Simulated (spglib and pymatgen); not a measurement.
Space group P-62m (No. 189); a = b = 7.584 Å, c = 3.795 Å, α = β = 90.00°, γ = 120.00°

| atom | site | symmetry | x | y | z |
|---|---|---|---|---|---|
| Tb | 3g | m2m | 0.5931 | 0.5931 | 0.5000 |
| Sn | 3f | m2m | 0.2622 | 0.2622 | 0.0000 |
| Rh | 2c | -6.. | 0.3333 | 0.6667 | 0.0000 |
| Rh | 1b | -62m | 0.0000 | 0.0000 | 0.5000 |

Task: List the spots of the zero-order Laue zone for the beam along [101].

Result: one of each Friedel pair, out to 0.75 1/Å (kinematic intensities, thin crystal, no double diffraction; above 0.5 % of the strongest):

```
hkl      g (1/Å)  d (Å)  I (%)
-------  -------  -----  -----
020        0.305  3.284    6.0
1 1 -1     0.373  2.682     87
1 -2 -1    0.373  2.682     87
030        0.457  2.189    100
1 2 -1     0.481  2.077     16
1 -3 -1    0.481  2.077     16
2 0 -2     0.609  1.643    2.1
2 -2 -2    0.609  1.643    2.1
1 3 -1     0.609  1.642     11
1 -4 -1    0.609  1.642     11
040        0.609  1.642     10
2 1 -2     0.663  1.507     19
2 -3 -2    0.663  1.507     19
2 2 -2     0.746  1.341    4.7
2 -4 -2    0.746  1.341    4.7
```

Structure: Materials Project mp-1084759, relaxed with DFT. By spglib and pymatgen, symprec 0.01 Å.
